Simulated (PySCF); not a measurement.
Gas-phase reaction: HSiNH₂ + 2 NH₂ → H₃SiNH₂ + 2 NH, at 1800 K and a standard pressure of 1 bar. Level: CCSD(T)/def2-SVP†.

Computed with PySCF and rigid-rotor harmonic-oscillator thermochemistry at 1 bar. † marks an energy on the PBE0/def2-TZVP geometry and frequencies. CCSD(T) freezes the core. Open shells (unrestricted): NH₂ (multiplicity 2), NH (multiplicity 3); the rest are closed-shell singlets. HSiNH₂, H₃SiNH₂: computed as isolated molecules; such fragments, hydroxides, amides, oligomers or adducts are transient or little studied in the gas. CCSD(T) isn't extrapolated to the basis-set limit; its ΔH°(298 K) is 149.8 kJ in def2-SVP and 167.7 kJ in def2-TZVPP. The harmonic model lacks anharmonicity and excited electronic states, which grow with temperature; levels with a mode under 35 cm⁻¹ are left out. Internal rotation in HSiNH₂, H₃SiNH₂ is treated as a harmonic vibration of one conformer, which makes the entropy rough.

| species | E (Ha) | H(1800 K) − E (kJ/mol) | S°(1800 K) (J/mol/K) |
|---|---|---|---|
| HSiNH₂ | -345.27043 | 220.6 | 378.5 |
| NH₂ | -55.68258 | 123.4 | 265.8 |
| H₃SiNH₂ | -346.49526 | 320.4 | 453.7 |
| NH | -55.03840 | 75.1 | 235.7 |
E: electronic energy; H − E holds the zero-point and thermal terms. 1 Ha = 2625.5 kJ/mol.

Task: Work out ΔH°, ΔS°, ΔG° and log10 K from these numbers.

Result: 1. ΔE = 1×(-346.49526) + 2×(-55.03840) − 1×(-345.27043) − 2×(-55.68258) = 0.06353 Ha = 166.8 kJ.
2. Δ(H − E) = 1×(320.4) + 2×(75.1) − 1×(220.6) − 2×(123.4) = 3.2 kJ, so ΔH° = 170.0 kJ.
3. ΔS° = 1×(453.7) + 2×(235.7) − 1×(378.5) − 2×(265.8) = 15.0 J/K; the number of gas molecules stays the same.
4. ΔG° = ΔH° − TΔS° = 170.0 − 1800×(15.0)/1000 = 143.0 kJ.
5. log10 K = −ΔG°/(RT ln 10) = -4.15, with RT ln 10 = 34.46 kJ/mol; at standard pressures the reactants are favoured.
6. A shift of 10 kJ in ΔE would move log10 K by 0.29 here.
For scale, ΔH°(298 K) is 150 kJ at this level, 186 kJ at ωB97M-V/def2-TZVP†, and runs from -17 to 336 kJ over the 20 levels computed.
